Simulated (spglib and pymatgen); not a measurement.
## TbGaPt: one structure

```
TbGaPt
1.0
    6.95397     0.00000     0.00000
    0.00000     4.42139     0.00000
    0.00000     0.00000     7.60412
Tb Ga Pt
4 4 4
Direct
  0.51430   0.75000   0.80032
  0.48570   0.25000   0.19968
  0.98570   0.25000   0.30032
  0.01430   0.75000   0.69968
  0.67418   0.75000   0.42238
  0.32582   0.25000   0.57762
  0.82582   0.25000   0.92238
  0.17418   0.75000   0.07762
  0.71998   0.25000   0.59524
  0.28002   0.75000   0.40476
  0.78002   0.75000   0.09524
  0.21998   0.25000   0.90476
```

**Question.** Compute the reciprocal basis b1, b2, b3 (a_i·b_j = 2π δ_ij).

**Answer.** rows in 1/Å:
```
0.9035  0.0000  0.0000
0.0000  1.4211  0.0000
0.0000  0.0000  0.8263
```

Zone volume 1.061 Å⁻³.

**Question.** How many irreducible k-points remain of a Γ-centred 4×5×3 mesh, with time reversal?

**Answer.** 18 of 60.

The structure is the DFT-relaxed one (GGA, GGA+U or r2SCAN) of Materials Project entry mp-22251. By spglib and pymatgen, symprec 0.01 Å.
